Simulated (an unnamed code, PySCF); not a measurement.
The pair A = CH4 (SMILES C) (first 5 atoms), B = C3H8O (SMILES CC(C)O); geometry from B3LYP-D3(BJ)/def2-TZVP.
(charge 0, multiplicity 1):
```csv
atom,x (Å),y (Å),z (Å)
C,-0.0238,0.0860,0.2567
H,0.5508,0.9970,0.4247
H,-0.0284,-0.5165,1.1637
H,-1.0466,0.3504,-0.0104
H,0.4270,-0.4768,-0.5603
C,1.2629,0.7306,4.1921
C,0.0025,-0.0862,4.4426
C,-1.2632,0.6722,4.0897
O,-0.0044,-1.2808,3.6500
H,1.2681,1.6346,4.8048
H,1.3236,1.0212,3.1418
H,2.1589,0.1561,4.4420
H,-0.0362,-0.3639,5.5049
H,-2.1399,0.0460,4.2560
H,-1.2464,0.9684,3.0394
H,-1.3548,1.5698,4.7033
H,0.8087,-1.7680,3.8213
```

The values were computed with the unnamed code (Gaussian basis) for Hartree–Fock, density functionals and correlated methods; PySCF for the dispersion terms. Values without a source in brackets are computed.

The monomers are drawn apart, rigid, along the line of their centres of mass. Counterpoise-corrected interaction energies (kcal/mol):

```csv
level,R = 4.866 Å,R = 5.907 Å
PBE/def2-TZVPPD,-0.3294,-0.0865
PBE-D3(BJ)/def2-TZVPPD,-0.7003,-0.2075
wB97M-V/def2-TZVPPD,-0.5439,-0.1840
```

Question: R is the distance of the centres of mass. Find the local exponent m of E ∝ R⁻ᵐ between the two points.

Answer: 
m = ln(E₁/E₂)/ln(R₂/R₁): PBE/def2-TZVPPD 6.9; PBE-D3(BJ)/def2-TZVPPD 6.3; wB97M-V/def2-TZVPPD 5.6. For scale, two fixed dipoles give m = 3, dipole and quadrupole 4, quadrupoles 5, and dispersion or dipole-induced dipole 6 at long range; at these distances several terms mix, and what is left of overlap and damping shifts m, so it need not match one of them.

The unnamed code is an electronic-structure program.
